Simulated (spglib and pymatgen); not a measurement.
This cell was written in a non-standard basis with a shifted origin.

```yaml
crystal:
  lattice:
    - [-0.63250, 0.48071, -4.13941]
    - [-2.33516, 0.72264, -1.70521]
    - [-1.60654, 3.60399, -1.48193]
  atoms:
    - { symbol: Cu, position: [0.10504, 0.86033, 0.36406] }
    - { symbol: Pd, position: [0.60504, 0.36033, 0.86406] }
```

Task: Reduce this cell to its standard setting and name the space group.

Result: Cubic, point group m-3m, Pearson symbol cP2, CsCl type structure; the primitive cell holds 2 atoms. Sites, in one of the equivalent choices of origin:

Space group Pm-3m (No. 221); a = b = c = 2.980 Å, α = β = γ = 90.00°

| atom | site | symmetry | x | y | z |
|---|---|---|---|---|---|
| Cu | 1a | m-3m | 0.0000 | 0.0000 | 0.0000 |
| Pd | 1b | m-3m | 0.5000 | 0.5000 | 0.5000 |

Structure: Materials Project mp-1018029, relaxed with DFT. Worked out with spglib and pymatgen to 0.01 Å.
